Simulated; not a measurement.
LiF (rock salt), cell Li32F32, begun in the crystal structure [in the run: it stayed crystalline; mean temperature 847 K (target 840 K)]; MD at a mean temperature of 847 K and a mean pressure of -0.1 GPa, 4.5 ps sampled (in preparation the cell's shape was held), k-points: Γ only, no spin polarisation or spin-orbit coupling.

Prepared by CHGNet MD, then a few hundred DFT steps. Nuclei are classical, so zero-point motion is missing. On the run's last frame a denser k-mesh moved the forces by 0.003 eV/Å rms, the static pressure by -0.05 GPa and the free energy by -1 meV/atom, which is about how far such values are converged. Warnings of the run: stress scf threshold loose, symmetry auto disabled.

### Question
What F-Li-F angle; first peak of g(Li-Li); density; coordination of F (bonds up to F-Li 2.98 Å) does PBE give?

### Answer

The F-Li-F angle comes out as mean 104°, spread 31°, most frequent near 88°. The first peak of g(Li-Li) is 2.99 Å, height 3.1. The density comes out as 2.23 g/cm³. The coordination of F (bonds up to F-Li 2.98 Å) is 6.00 (6-fold 94 %, 7-fold 3 %, 5-fold 3 %).
